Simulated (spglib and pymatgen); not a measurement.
# Rb2EuCuCl6 in Fm-3m

Space group Fm-3m (No. 225); a = 10.5020 Å, b = 10.5020 Å, c = 10.5020 Å, α = 90.00°, β = 90.00°, γ = 90.00°

```json
[
 {"atom": "Rb", "site": "8c", "symmetry": "-43m", "x": "0.2500", "y": "0.2500", "z": "0.2500"},
 {"atom": "Eu", "site": "4a", "symmetry": "m-3m", "x": "0.0000", "y": "0.0000", "z": "0.0000"},
 {"atom": "Cu", "site": "4b", "symmetry": "m-3m", "x": "0.5000", "y": "0.5000", "z": "0.5000"},
 {"atom": "Cl", "site": "24e", "symmetry": "4m.m", "x": "0.0000", "y": "0.0000", "z": "0.2619"}
]
```

Question: How many optical modes are there at Γ, of which symmetry, and which show in IR and Raman spectra?

Answer: Point group m-3m, 10 atoms in the primitive cell, 30 modes. Γ = A1g + Eg + T1g + 2T2g + 5T1u + T2u. Acoustic: T1u. IR active: 4T1u. Raman active: A1g + Eg + 2T2g. Silent: T1g + T2u. (Labels as in phonopy's character tables, standard setting.)

Question: State what symmetry allows for the dielectric, piezoelectric and elastic tensors.

Answer: 
| Quantity | Value |
|---|---|
| Point group | m-3m |
| Centre of inversion | yes |
| Chiral (Sohncke) group | no |
| Spontaneous polarisation | forbidden |
| Dielectric tensor | 1 independent; non-zero ε11, ε22, ε33 |
| Piezoelectric tensor | all zero |
| Elastic tensor | 3 independent; non-zero C11, C12, C13, C22, C23, C33, C44, C55, C66 |

(Cartesian frame: a along x, b in the xy plane; Voigt indices.)

Structure: Materials Project mp-1113297, relaxed with DFT. Analysis: spglib and pymatgen, 0.01 Å.
